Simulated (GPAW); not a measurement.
# Core-hole calculation of the Se K edge in zinc-blende (ZnSe)₁₋ₓ(BeSe)ₓ at x = 0.5

What does the Se K edge look like in zinc-blende (ZnSe)₁₋ₓ(BeSe)ₓ at x = 0.5?

Calculated with GPAW 26.7.0; X-ray absorption from dipole matrix elements to empty bands, plane-wave PAW PBE.

## (1) The starting structure

The cell holds 16 atoms: 4 Be, 8 Se and 4 Zn. Cell: a = 7.642 Å, b = 7.642 Å, c = 7.642 Å, α = 60.0°, β = 60.0°, γ = 60.0°. 16-atom zinc-blende cell, 4 of 8 Zn sites taken by Be at random, lattice constants typed for the ends and interpolated (Vegard).

## (2) Relaxation

Bond lengths around the absorber set the edge shape, so the atoms are relaxed before any spectrum.

relax.py

```python
import numpy as np
from ase import Atoms
from ase.parallel import parprint, paropen
from gpaw import GPAW, PW, FermiDirac, Mixer, MixerDif, setup_paths
from ase.optimize import BFGS

atoms = Atoms('BeSeBeSeZnSeBeSeZnSeZnSeBeSeZnSe',
    cell=[[0, 5.4035, 5.4035],
     [5.4035, 0, 5.4035],
     [5.4035, 5.4035, 0]],
    scaled_positions=[[0.001956, 0.99861, 0.001607],
     [0.128267, 0.125888, 0.121951],
     [0.99832, 0.00282, 0.496185],
     [0.122011, 0.1287, 0.624871],
     [0.001171, 0.500397, 0.000571],
     [0.125906, 0.626183, 0.123545],
     [0.000047, 0.499258, 0.501395],
     [0.126051, 0.627714, 0.624383],
     [0.499128, 0.002352, 0.998922],
     [0.621057, 0.127791, 0.122875],
     [0.501254, 0.995879, 0.497345],
     [0.622079, 0.121867, 0.626423],
     [0.498075, 0.499837, 0.000609],
     [0.622807, 0.624127, 0.123624],
     [0.503508, 0.500614, 0.501198],
     [0.625037, 0.620779, 0.624596]],
    pbc=True)
atoms.calc = GPAW(legacy_gpaw=True, mode=PW(400, force_complex_dtype=True), xc='PBE', setups={},
    kpts={'size': (3, 3, 3), 'gamma': True}, occupations=FermiDirac(0.08),
    charge=0, mixer=Mixer(0.1, 5, 50), maxiter=150,
    convergence={'density': 0.0001, 'eigenstates': 1e-6}, txt='relax.txt')
steps = []
opt = BFGS(atoms, logfile='-')
opt.attach(lambda: steps.append([atoms.get_potential_energy(), float(np.linalg.norm(atoms.get_forces(), axis=1).max())]))
done = opt.run(fmax=0.05, steps=30)
out = dict(done=bool(done), steps=steps, frac=atoms.get_scaled_positions().tolist())
import json
with paropen('out.json', 'w') as f:
    json.dump(out, f)
```

Command:

```console
$ OMP_NUM_THREADS=1 mpirun -n 4 gpaw python relax.py
```

Numbers of over 12 decimals in the logs are rounded to 6 here.

The log of the run:

```text
Input parameters:
  convergence: {density: 0.0001,
                eigenstates: 1e-06}
  kpts: {gamma: True,
         size: (3, 3, 3)}
  maxiter: 150
  mixer: {backend: pulay,
          beta: 0.1,
          method: separate,
          nmaxold: 5,
          weight: 50}
  mode: {ecut: 400.0,
         force_complex_dtype: True,
         name: pw}
  occupations: {fixmagmom: False,
                name: fermi-dirac,
[...]
14 Zn   -0.00540   -0.01236   -0.01434
 15 Se    0.01860   -0.00176    0.02765
Step     Time          Energy          fmax
BFGS:    0 02:29:21      -57.600918        2.208184
BFGS:    1 02:29:43      -57.953852        1.704991
BFGS:    2 02:30:12      -58.619354        0.267355
BFGS:    3 02:30:30      -58.625108        0.231672
BFGS:    4 02:30:50      -58.631904        0.114370
BFGS:    5 02:31:10      -58.634199        0.068018
BFGS:    6 02:31:27      -58.635018        0.044807
[key lines of the parts left out:]
Converged after 7 iterations.
Dipole moment: (-31.324683, -34.361448, -34.429896) |e|*Ang
Free energy:    -58.635018
Fermi level: 5.76319
```

The job ended after 2.9 min (4 MPI ranks of Arm Neoverse V2, shared host; peak memory 0.31 GiB).

In 6 steps the energy fell by 1034 meV (energies extrapolated to zero smearing) and the largest force to 0.045 eV/Å. Atom 2 (Se; the text counts from 1, the script from 0) is among those that moved most, by 0.16 Å.

## (3) The field without a hole

The ground state comes first: it tells whether the system has a gap, which decides how the excited electron is treated.

scf.py

```python
import numpy as np
from ase import Atoms
from ase.parallel import parprint, paropen
from gpaw import GPAW, PW, FermiDirac, Mixer, MixerDif, setup_paths
from gpaw.test import gen
setup_paths.insert(0, '.')
gen('Se', name='nch1s', xcname='PBE', corehole=(1, 0, 0), write_xml=True)
from gpaw.mpi import world
world.barrier()

atoms = Atoms('BeSeBeSeZnSeBeSeZnSeZnSeBeSeZnSe',
    cell=[[0, 5.4035, 5.4035],
     [5.4035, 0, 5.4035],
     [5.4035, 5.4035, 0]],
    scaled_positions=[[0.9995747, 0.0011459, 0.0000266],
     [0.1116153, 0.1127934, 0.1374155],
     [0.9986919, 0.0015145, 0.4982192],
     [0.1058824, 0.1316565, 0.6307149],
     [0.0021424, 0.5014972, 0.9991422],
     [0.1303717, 0.6319313, 0.1314245],
     [0.0006734, 0.5007226, 0.5008781],
     [0.112147, 0.6402619, 0.6106593],
     [0.4991798, 0.0011312, 0.000195],
     [0.6383101, 0.1388695, 0.1102972],
     [0.4965449, 0.9978012, 0.4984331],
     [0.6464707, 0.1162347, 0.6162552],
     [0.4993149, 0.4998447, 0.9995767],
     [0.6169717, 0.617265, 0.1170137],
     [0.4996889, 0.5002303, 0.5010173],
     [0.6391722, 0.6098695, 0.638816]],
    pbc=True)
atoms.calc = calc = GPAW(legacy_gpaw=True, mode=PW(400, force_complex_dtype=True), xc='PBE', setups={1: 'nch1s'},
    kpts={'size': (3, 3, 3), 'gamma': True}, occupations=FermiDirac(0.05),
    charge=0, mixer=Mixer(0.1, 5, 50), maxiter=150,
    convergence={'density': 0.0001, 'eigenstates': 1e-6}, txt='scf.txt')
energy = atoms.get_potential_energy() + calc.get_reference_energy()
ef = calc.get_fermi_level()
out = dict(energy=energy, fermi=ef, forces=atoms.get_forces().tolist())
parprint(f'all-electron energy {energy:.4f} eV, Fermi level {ef:.4f} eV')
ev = np.array([[calc.get_eigenvalues(k, s) for k in range(len(calc.get_ibz_k_points()))] for s in range(calc.get_number_of_spins())])
out['homo'], out['lumo'], out['counts'] = ev[ev < ef].max(), ev[ev > ef].min(), sorted(set((ev < ef).sum((0, 2)).tolist()))
out['filled'] = (ev[:, 0] < ef).sum(1).tolist()
import json
with paropen('out.json', 'w') as f:
    json.dump(out, f)
```

Command:

```console
$ OMP_NUM_THREADS=1 mpirun -n 4 gpaw python scf.py
```

The log of the run:

```text
Input parameters:
  convergence: {density: 0.0001,
                eigenstates: 1e-06}
  kpts: {gamma: True,
         size: (3, 3, 3)}
  maxiter: 150
  mixer: {backend: pulay,
          beta: 0.1,
          method: separate,
          nmaxold: 5,
          weight: 50}
  mode: {ecut: 400.0,
         force_complex_dtype: True,
         name: pw}
  occupations: {fixmagmom: False,
                name: fermi-dirac,
                width: 0.05}
  setups: {1: nch1s}
  xc: PBE

Initialize ...

[... PAW data sets ...]

Reference energy: -725866.304397  # eV

Spin-paired calculation

[... convergence settings ...]
Symmetries present (total): 1
  [... symmetry matrices ...]

27 k-points: 3 x 3 x 3 Monkhorst-Pack grid
14 k-points in the irreducible part of the Brillouin zone
       k-points in crystal coordinates                weights
   0:     0.00000000    0.00000000    0.00000000          1/27
   1:     0.00000000    0.00000000    0.33333333          2/27
   2:     0.00000000    0.33333333   -0.33333333          2/27
   3:     0.00000000    0.33333333    0.00000000          2/27
   4:     0.00000000    0.33333333    0.33333333          2/27
   5:     0.33333333   -0.33333333   -0.33333333          2/27
   6:     0.33333333   -0.33333333    0.00000000          2/27
   7:     0.33333333   -0.33333333    0.33333333          2/27
   8:     0.33333333    0.00000000   -0.33333333          2/27
   9:     0.33333333    0.00000000    0.00000000          2/27
          ...
  13:     0.33333333    0.33333333    0.33333333          2/27

Wave functions: Plane wave expansion
  Cutoff energy: 400.000 eV
  Number of coefficients (min, max): 5714, 5769
  Pulay-stress correction: 0.000000 eV/Ang^3 (de/decut=0.000000)
  Using FFTW library
  Wavefunction extrapolation:
    Improved wavefunction reuse through dual PAW basis

Occupation numbers: Fermi-Dirac:
  width: 0.0500  # eV

Eigensolver
   Davidson(niter=2)

Densities:
  Coarse grid: 36*36*36 grid
  Fine grid: 72*72*72 grid
  Total Charge: 0.000000

Density mixing:
  Method: separate
  Backend: pulay
  Linear mixing parameter: 0.1
  old densities: 5
  Width of damping distribution: 1.1
  Damping of long wavelength oscillations: 50

[... Hamiltonian set-up ...]
Number of atoms: 16
Number of atomic orbitals: 84
Number of bands in calculation: 67
Number of valence electrons: 104
Bands to converge: occupied

... initialized

Initializing position-dependent things.

Density initialized from atomic densities
Creating initial wave functions:
  67 bands from LCAO basis set

                              Zn
                            Se
                  Be            Be
                   Se
          Be         SeZn

            Se            Se
                              Zn
                  Se
        Zn            Be
                   Se
           Se

Atomic positions and initial magnetic moments

Positions:
   0 Be     0.006336    5.401346    5.407394    ( 0.0000,  0.0000,  0.0000)
   1 Se     1.352004    1.345638    1.212592    ( 0.0000,  0.0000,  0.0000)
   2 Be     2.700311    8.088559    5.404615    ( 0.0000,  0.0000,  0.0000)
   3 Se     4.119474    3.980204    1.283541    ( 0.0000,  0.0000,  0.0000)
   4 Zn     8.108705    5.410441    2.721417    ( 0.0000,  0.0000,  0.0000)
   5 Se     4.124793    1.414616    4.119104    ( 0.0000,  0.0000,  0.0000)
   6 Be     5.412149    2.710134    2.709293    ( 0.0000,  0.0000,  0.0000)
[...]
13 Se     3.967675    3.966090    6.669198    ( 0.0000,  0.0000,  0.0000)
  14 Zn     5.410241    5.407316    5.403063    ( 0.0000,  0.0000,  0.0000)
  15 Se     6.747272    6.905609    6.749197    ( 0.0000,  0.0000,  0.0000)

Unit cell:
           periodic     x           y           z      points  spacing
  1. axis:    yes    0.000000    5.403500    5.403500    36     0.1733
  2. axis:    yes    5.403500    0.000000    5.403500    36     0.1733
  3. axis:    yes    5.403500    5.403500    0.000000    36     0.1733

  Lengths:   7.641703   7.641703   7.641703
  Angles:   60.000000  60.000000  60.000000

Effective grid spacing dv^(1/3) = 0.1891

iter:   1   -59.494809
iter:   2   -59.381424   -0.71  -1.16
iter:   3   -58.650778   -1.19  -1.21
iter:   4   -58.704543   -1.69  -1.43
iter:   5   -58.682836   -2.10  -1.57
iter:   6   -58.639429   -3.25  -2.12
iter:   7   -58.636171c  -3.21  -2.20
iter:   8   -58.635226c  -4.04  -2.75
iter:   9   -58.634283c  -4.14  -2.84
iter:  10   -58.634270c  -5.25  -3.23
iter:  11   -58.634212c  -5.62  -3.25
iter:  12   -58.634252c  -5.47  -3.34
iter:  13   -58.634163c  -5.46  -3.56
iter:  14   -58.634159c  -6.20c -3.82
iter:  15   -58.634157c  -6.97c -3.88
iter:  16   -58.634157c  -7.52c -4.18c

Converged after 16 iterations.

Dipole moment: (-31.325293, -34.361250, -34.429687) |e|*Ang

Energy contributions relative to reference atoms: (reference = -725866.304397)

Kinetic:       +110.082684
Potential:      -96.033617
External:        +0.000000
XC:             -71.877268
Entropy (-ST):   -0.000000
Local:           -0.805956
SIC:             +0.000000
--------------------------
Free energy:    -58.634157
Extrapolated:   -58.634157

Showing only first 2 kpts
 Kpt  Band  Eigenvalues  Occupancy
  0    50      4.51787    2.00000
  0    51      4.53483    2.00000
  0    52      6.93843    0.00000
  0    53      7.03469    0.00000

  1    50      4.18820    2.00000
  1    51      4.26951    2.00000
  1    52      7.69528    0.00000
  1    53      7.70987    0.00000

Fermi level: 5.63477

Gap: 2.404 eV
Transition (v -> c):
  (s=0, k=0, n=51, [0.00, 0.00, 0.00]) -> (s=0, k=0, n=52, [0.00, 0.00, 0.00])
No difference between direct/indirect transitions

Forces in eV/Ang:
  0 Be   -0.01376   -0.00512   -0.00105
  1 Se    0.00468   -0.01730   -0.01858
  2 Be   -0.01889    0.03827    0.01442
  3 Se    0.00961   -0.00432   -0.00411
  4 Zn   -0.00392    0.00467   -0.00295
  5 Se    0.00596    0.00500    0.00819
  6 Be   -0.01706   -0.02179   -0.01166
[...]
13 Se   -0.00216    0.02158    0.02038
 14 Zn    0.00011   -0.01078   -0.01290
 15 Se    0.01579   -0.00187    0.02564
Scalar-relativistic atomic PBE calculation for Se (Selenium, Z=34)
Core hole in 1s state (1s occupation: 2.0)
600 radial gridpoints.
|------------------------------------------------|
|------------------------------------------------|
[... the atom generator's iteration count ...]

Energy contributions:
-------------------------
Kinetic:    +2477.789467
XC:           -87.790224
Potential:  -4819.259293
-------------------------
Total:      -2429.260050

state      eigenvalue         ekin         rmax
-----------------------------------------------
1s^2.0 :  -459.242753   587.200225        0.029
2s^2.0 :   -59.035804   114.329805        0.165
2p^6.0 :   -51.951958   111.151680        0.132
3s^2.0 :    -7.842399    26.895981        0.502
3p^6.0 :    -5.622421    24.303443        0.500
3d^10.0:    -1.952373    19.200755        0.453
4s^2.0 :    -0.634914     3.625453        1.511
4p^4.0 :    -0.239319     2.237064        1.809
-----------------------------------------------
(units: Bohr and Hartree)

Generating PAW setup
Kinetic energy of the core from tauc = 2492.234148
Cutoffs:
rc(s)=1.600
rc(p)=1.900
rc(d)=1.600
rc(vbar)=1.440
rc(comp)=1.600
rc(nct)=1.900

Kinetic energy of the core states: 2461.590304
Charge: 0.0
Core electrons: 28.0
Valence electrons: 6.0
Pseudo-core charge: 1.078259
Shape function alpha=3.906
Pseudo-electron charge 7.368440
state    eigenvalue         norm
--------------------------------
4s(2) :    -0.634914     1.091049
*s    :     0.365086
4p(4) :    -0.239319     1.027021
*p    :     0.760681
*d    :     0.000000
--------------------------------

Diagonalizing with gridspacing h=0.050

state   all-electron     PAW
-------------------------------
4s:      -0.634914    -0.635422
4p:      -0.239319    -0.239692
*d:                    0.039336
*f:                    0.072876
-------------------------------
all-electron energy -725924.9386 eV, Fermi level 5.6348 eV
```

Run time: 44 s. Hardware: 4 MPI ranks; peak memory 0.31 GiB.

The mesh shows a gap of 2.40 eV. The excited electron is kept all the same, so that all members of the series, with or without a gap, are treated alike.

## (4) Cell without a hole, the energy reference

The photon energy needs a difference of total energies, so the cell and mesh of the coming hole run are first run without a hole.

Changes to scf.py since step 3:

```diff
@@ -32,3 +32,3 @@
 atoms.calc = calc = GPAW(legacy_gpaw=True, mode=PW(400, force_complex_dtype=True), xc='PBE', setups={1: 'nch1s'},
-    kpts={'size': (3, 3, 3), 'gamma': True}, occupations=FermiDirac(0.05),
+    kpts={'size': (3, 3, 3), 'gamma': True}, occupations=FermiDirac(0.02),
     charge=0, mixer=Mixer(0.1, 5, 50), maxiter=150,
```

The log of the run:

```text
Input parameters:
  convergence: {density: 0.0001,
                eigenstates: 1e-06}
  kpts: {gamma: True,
         size: (3, 3, 3)}
  maxiter: 150
  mixer: {backend: pulay,
          beta: 0.1,
          method: separate,
          nmaxold: 5,
          weight: 50}
  mode: {ecut: 400.0,
         force_complex_dtype: True,
         name: pw}
  occupations: {fixmagmom: False,
                name: fermi-dirac,
[...]
4s(2) :    -0.634914     1.091049
*s    :     0.365086
4p(4) :    -0.239319     1.027021
*p    :     0.760681
*d    :     0.000000
--------------------------------

Diagonalizing with gridspacing h=0.050

state   all-electron     PAW
-------------------------------
4s:      -0.634914    -0.635422
4p:      -0.239319    -0.239692
*d:                    0.039336
*f:                    0.072876
-------------------------------
all-electron energy -725924.9386 eV, Fermi level 5.4848 eV
[key lines of the parts left out:]
Converged after 16 iterations.
Dipole moment: (-31.325293, -34.361250, -34.429687) |e|*Ang
Free energy:    -58.634157
Fermi level: 5.48480
```

The job ended after 44 s (4 MPI ranks; peak memory 0.31 GiB).

Reference energy: -725924.939 eV with the cores included.

(Continued in part 2 of 3.)

[Banner, clock and machine lines of the logs are left out without a mark of their own.]

[Logs are printed without paths, hosts, clocks, repeated set-up lines and the standing remarks that a program may print on its own settings, such as how far it seeks lower states.]

[Hosts, paths, dates, database ids (printed as entryN), source tags and the programs' standing remarks are cut or masked in the printed files.]

[Lists of maxima count a maximum above −3 eV only where it reaches 4 % of the highest in the window and stands out from its surroundings by 2 % of it (1.5 % where it reaches 55 %); shoulders and weaker maxima are passed over, and of the rest the first, up to two pre-edge ones and the few strongest are named.]
